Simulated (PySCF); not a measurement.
Gas-phase reaction: 2 InCl + InHCl2 = InH + 2 InCl2

Method: PySCF energies plus ideal-gas RRHO corrections (1 bar). † marks an energy on the PBE0/def2-TZVP geometry and frequencies. MP2 and CCSD(T) freeze the core. Open shells (unrestricted): InCl2 (multiplicity 2); the rest are closed-shell singlets. In: scalar-relativistic def2 core potential, no spin-orbit coupling. InHCl2, InH, InCl2: computed as isolated molecules; such fragments, hydroxides, amides, oligomers or adducts are transient or little studied in the gas. MP2 isn't extrapolated to the basis-set limit; its ΔH°(298 K) is 263.7 kJ in def2-SVP and 308.1 kJ in def2-TZVPP. CCSD(T) isn't extrapolated to the basis-set limit; its ΔH°(298 K) is 267.8 kJ in def2-SVP and 288.0 kJ in def2-TZVPP. The harmonic model lacks anharmonicity and excited electronic states, which grow with temperature; levels with a mode under 35 cm⁻¹ are left out. Soft modes under 120 cm⁻¹ make the harmonic entropy rough for InHCl2, InCl2.

ΔH° and ΔS° at 298 K: BLYP/def2-TZVP† 272 kJ, 26 J/K; CCSD(T)/def2-SVP† 268 kJ, 26 J/K; CCSD(T)/def2-TZVPP† 288 kJ, 26 J/K; HF/def2-TZVP† 224 kJ, 26 J/K; M06-2X/def2-TZVP† 264 kJ, 26 J/K; MP2/def2-TZVPP† 308 kJ, 26 J/K.

Question: With the heat capacities included, give log10 K (1 bar) at 1000, 1200, 1400, 2000, 2500 K from BLYP/def2-TZVP†, CCSD(T)/def2-SVP†, CCSD(T)/def2-TZVPP†, HF/def2-TZVP†, M06-2X/def2-TZVP†, MP2/def2-TZVPP†.

Answer: 
```csv
T (K),BLYP/def2-TZVP†,CCSD(T)/def2-SVP†,CCSD(T)/def2-TZVPP†,HF/def2-TZVP†,M06-2X/def2-TZVP†,MP2/def2-TZVPP†
1000,-12.9,-12.7,-13.7,-10.4,-12.5,-14.8
1200,-10.5,-10.3,-11.2,-8.4,-10.2,-12.1
1400,-8.9,-8.7,-9.4,-7.1,-8.5,-10.2
2000,-5.8,-5.7,-6.3,-4.6,-5.6,-6.8
2500,-4.5,-4.4,-4.8,-3.4,-4.3,-5.2
```
